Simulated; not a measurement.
Related cells compared by their volume per atom.

Cell A: Ag (P6/mmm), 1 atom in the cell; this is a structure built by hand that this text hasn't matched to a measured one, k-point mesh 24×24×24 on the run's own vectors.
```
CELL_PARAMETERS angstrom
      0.00000     0.00000     2.77487
      2.84456     0.00000     0.00000
     -1.42228     2.46346     0.00000
ATOMIC_POSITIONS crystal
  Ag 0.00000 0.00000 0.00000
```

Cell B: Ag (bcc, Im-3m), 1 atom in the cell; this is a cell whose start was taken from, or built on, an entry of a structure database, and that this text hasn't matched to a measured one, k-point mesh 26×26×26 on the run's own vectors.
```
CELL_PARAMETERS angstrom
     -1.65101     1.65101     1.65101
      1.65101    -1.65101     1.65101
      1.65101     1.65101    -1.65101
ATOMIC_POSITIONS crystal
  Ag 0.00000 0.00000 0.00000
```

Cell C: Ag (fcc, Fm-3m), 1 atom in the cell, k-point mesh 26×26×26 on the run's own vectors.
```
CELL_PARAMETERS angstrom
      0.00000     2.07425     2.07425
      2.07425     0.00000     2.07425
      2.07425     2.07425     0.00000
ATOMIC_POSITIONS crystal
  Ag 0.00000 0.00000 0.00000
```

Computed with an electronic-structure code (plane waves, PAW), its PAW set soft_1. Each column's cells are at rest at that level. Cells are local rest points, mostly with their start's symmetry. The meshes named are those of the closing points.

Values (Å³):

```
cell    PBE  r2SCAN (own geometry)
----  -----  ---------------------
A     19.44                  18.77
B     18.00                  17.43
C     17.85                  17.29
```

With PBE the value is lowest for C and highest for A. With r2SCAN (own geometry) the value is lowest for C and highest for A.

The program is a first-principles code.
